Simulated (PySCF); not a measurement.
H₄O₄Zr (SMILES [OH][Zr]([OH])([OH])[OH]), singlet, at a GFN2-xTB geometry (such geometries of metal compounds can be far from the true shape) (all electrons, no relativity); TPSS/3-21G (PySCF).

Here is a job for PySCF.
```python
from pyscf import gto, scf, dft

mol = gto.M(
    atom='''
Zr   -0.00000000   -0.00000000    0.00000000
O     1.49781484   -0.63284109   -0.96548541
H     2.39183933   -0.49139862   -0.62499153
O     0.63401573    0.49374622    1.71182298
H     0.34326128    1.32148020    2.11868926
O    -0.84944259    1.52865003   -0.71956625
H    -1.70113362    1.44569663   -1.17008037
O    -1.28238799   -1.38955517   -0.02677132
H    -1.03396699   -2.27577821   -0.32361737
''',
    basis='3-21g',
    verbose=4,
)

mf = dft.RKS(mol)
mf.xc = 'tpss'
mf.kernel()
```

It wrote (shortened):

```
PySCF version 2.14.0

[INPUT] verbose = 4
[INPUT] num. atoms = 9
[INPUT] num. electrons = 76
[INPUT] charge = 0
[INPUT] spin (= nelec alpha-beta = 2S) = 0
[INPUT] symmetry False subgroup None
[INPUT] Mole.unit = angstrom
[INPUT] Symbol           X                Y                Z      unit          X                Y                Z       unit  Magmom
[INPUT]  1 Zr     0.000000000000   0.000000000000   0.000000000000 AA    0.000000000000   0.000000000000   0.000000000000 Bohr   0.0
[INPUT]  2 O      1.497814840000  -0.632841090000  -0.965485410000 AA    2.830459832909  -1.195896340471  -1.824503002163 Bohr   0.0
[INPUT]  3 H      2.391839330000  -0.491398620000  -0.624991530000 AA    4.519921267663  -0.928608809789  -1.181062821873 Bohr   0.0
[INPUT]  4 O      0.634015730000   0.493746220000   1.711822980000 AA    1.198116088366   0.933045130839   3.234876605937 Bohr   0.0
[INPUT]  5 H      0.343261280000   1.321480200000   2.118689260000 AA    0.648669808368   2.497235657035   4.003742444457 Bohr   0.0
[INPUT]  6 O     -0.849442590000   1.528650030000  -0.719566250000 AA   -1.605213853641   2.888729897008  -1.359783140980 Bohr   0.0
[INPUT]  7 H     -1.701133620000   1.445696630000  -1.170080370000 AA   -3.214676643090   2.731970689907  -2.211131443030 Bohr   0.0
[INPUT]  8 O     -1.282387990000  -1.389555170000  -0.026771320000 AA   -2.423362086531  -2.625878706273  -0.050590462793 Bohr   0.0
[INPUT]  9 H     -1.033966990000  -2.275778210000  -0.323617370000 AA   -1.953914432941  -4.300597537153  -0.611548198452 Bohr   0.0

nuclear repulsion = 490.275182512733
number of shells = 42
number of NR pGTOs = 153
number of NR cGTOs = 80
basis = 3-21g
ecp = {}

******** <class 'pyscf.dft.rks.RKS'> ********
method = RKS
initial guess = minao
damping factor = 0
level_shift factor = 0
DIIS = <class 'pyscf.scf.diis.CDIIS'>
diis_start_cycle = 1
diis_space = 8
diis_damp = 0
SCF conv_tol = 1e-09
SCF conv_tol_grad = None
SCF max_cycles = 50
direct_scf = True
direct_scf_tol = 1e-13
XC library pyscf.dft.libxc version 7.1.2
    S. Lehtola, C. Steigemann, M. J. T. Oliveira, and M. A. L. Marques,  SoftwareX 7, 1–5 (2018)
XC functionals = tpss
    J. Tao, J. P. Perdew, V. N. Staroverov, and G. E. Scuseria,  Phys. Rev. Lett. 91, 146401 (2003)
    J. P. Perdew, J. Tao, V. N. Staroverov, and G. E. Scuseria,  J. Chem. Phys. 120, 6898 (2004)
    J. Tao, J. P. Perdew, V. N. Staroverov, and G. E. Scuseria,  Phys. Rev. Lett. 91, 146401 (2003)
    J. P. Perdew, J. Tao, V. N. Staroverov, and G. E. Scuseria,  J. Chem. Phys. 120, 6898 (2004)
radial grids:
    Treutler-Ahlrichs [JCP 102, 346 (1995); DOI:10.1063/1.469408] (M4) radial grids

becke partition: Becke, JCP 88, 2547 (1988); DOI:10.1063/1.454033
pruning grids: <function nwchem_prune>
grids dens level: 3
symmetrized grids: False
atomic radii adjust function: <function treutler_atomic_radii_adjust>
small_rho_cutoff = 0
Set gradient conv threshold to 3.16228e-05
Initial guess from minao.
tot grids = 117952
init E= -3821.37209511164
  HOMO = -0.464658547607731  LUMO = -0.196848555622808  gap/eV = 7.28748
cycle= 1 E= -3825.52117032837  delta_E= -4.15  |g|= 1.47  |ddm|= 3.19
  HOMO = -0.0459070709238665  LUMO = 0.00523078242285058  gap/eV = 1.39153
cycle= 2 E= -3823.70749036308  delta_E= 1.81  |g|=  3.3  |ddm|= 3.76
  HOMO = -0.209586567271896  LUMO = -0.0155233276446554  gap/eV = 5.28073
cycle= 3 E= -3825.82876650456  delta_E= -2.12  |g|= 0.429  |ddm|= 3.06
  HOMO = -0.240081279327615  LUMO = -0.0321208442495107  gap/eV = 5.65889
cycle= 4 E= -3825.8943434117  delta_E= -0.0656  |g|= 0.127  |ddm|= 0.616
  HOMO = -0.228601389985384  LUMO = -0.023765790705363  gap/eV = 5.57386
cycle= 5 E= -3825.8995492261  delta_E= -0.00521  |g|= 0.0173  |ddm|= 0.121
  HOMO = -0.229921796778996  LUMO = -0.0240997763098774  gap/eV = 5.60070
cycle= 6 E= -3825.89960793014  delta_E= -5.87e-05  |g|= 0.00143  |ddm|= 0.0116
  HOMO = -0.229936756171085  LUMO = -0.0240930192451563  gap/eV = 5.60129
cycle= 7 E= -3825.89960842339  delta_E= -4.93e-07  |g|= 0.000365  |ddm|= 0.00119
  HOMO = -0.229937351401365  LUMO = -0.0240932024043481  gap/eV = 5.60130
cycle= 8 E= -3825.89960844976  delta_E= -2.64e-08  |g|= 4.3e-05  |ddm|= 0.000296
  HOMO = -0.229937410898564  LUMO = -0.0240938913372215  gap/eV = 5.60129
cycle= 9 E= -3825.8996084502  delta_E= -4.39e-10  |g|= 2.12e-06  |ddm|= 3.37e-05
  HOMO = -0.229938055880508  LUMO = -0.0240940384968642  gap/eV = 5.60130
Extra cycle  E= -3825.89960845021  delta_E= -7.28e-12  |g|= 4.9e-06  |ddm|= 5.17e-06
converged SCF energy = -3825.89960845021
```
